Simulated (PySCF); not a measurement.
Gas-phase reaction: 4 GeH₂ + C₄H₈ (cyclic) + 4 C₃H₈ ⇌ 4 Ge(CH₃)₄

Energies from PySCF (xtb for GFN2), thermal terms from the rigid-rotor harmonic-oscillator model, ideal gas at 1 bar. † marks an energy on the PBE0/def2-TZVP geometry and frequencies; other levels use their own. MP2 and CCSD(T) freeze the core. 6-31G* has spherical d functions here. All species are closed-shell singlets. Ge: all electrons, no relativistic terms. GeH₂: computed as isolated molecules; such fragments, hydroxides, amides, oligomers or adducts are transient or little studied in the gas. MP2 isn't extrapolated to the basis-set limit. CCSD(T) isn't extrapolated to the basis-set limit.

```
level              ΔH°(298 K), kJ
-----------------  --------------
CCSD(T)/def2-SVP†            -898
GFN2-xTB                       -5
HF/6-31G*                    -781
HF/def2-TZVP†                -875
MP2/def2-SVP†               -1022
MP2/def2-TZVPP†             -1240
PBE/def2-SVP                  [?]
PBE0/def2-SVP†               -982
PBE0/def2-TZVP                [?]
r2SCAN/def2-TZVP†             [?]
LDA/def2-TZVP†                [?]
```

Problem. Some entries are withheld; supply them.

Solution. 
- PBE/def2-SVP, ΔH°(298 K), kJ: -933
- PBE0/def2-TZVP, ΔH°(298 K), kJ: -1039
- r2SCAN/def2-TZVP†, ΔH°(298 K), kJ: -1118
- LDA/def2-TZVP†, ΔH°(298 K), kJ: -1145
